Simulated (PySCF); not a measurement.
Gas-phase reaction: W2O6 + 2 F2 → 2 WO2F2 + 2 O

Computed with PySCF (xtb for GFN2) and rigid-rotor harmonic-oscillator thermochemistry at 1 bar. † marks an energy on the PBE0/def2-TZVP geometry and frequencies; other levels use their own. MP2 and CCSD(T) freeze the core. Open shells (unrestricted): O (multiplicity 3); the rest are closed-shell singlets. GFN2 has no spin-polarisation term. Spin-orbit splitting is ignored; it lowers the true energy and changes the entropy of O. B3LYP is the form with VWN-RPA correlation. W: scalar-relativistic def2 core potential, no spin-orbit coupling. W2O6, WO2F2: computed as isolated molecules; such fragments, hydroxides, amides, oligomers or adducts are transient or little studied in the gas. MP2 isn't extrapolated to the basis-set limit. CCSD(T) isn't extrapolated to the basis-set limit. Warning, large T1 diagnostic: W2O6, WO2F2 (CCSD(T)/def2-SVP†). Warning, point group unlike the PBE0 one: WO2F2 (GFN2-xTB).

```
level               ΔH°(298 K), kJ
------------------  --------------
B3LYP/def2-TZVP†                 ?
CCSD(T)/def2-SVP†             -409
GFN2-xTB                       288
MP2/def2-SVP†                    ?
MP2/def2-TZVPP†               -318
PBE0/def2-SVP†                -387
PBE0/def2-TZVP                -357
LDA/def2-TZVP†                   ?
ωB97M-V/def2-TZVP†               ?
```

**Question.** What belongs in the gaps?

**Answer.** 
- B3LYP/def2-TZVP†, ΔH°(298 K), kJ: -367
- MP2/def2-SVP†, ΔH°(298 K), kJ: -386
- LDA/def2-TZVP†, ΔH°(298 K), kJ: -98
- ωB97M-V/def2-TZVP†, ΔH°(298 K), kJ: -341
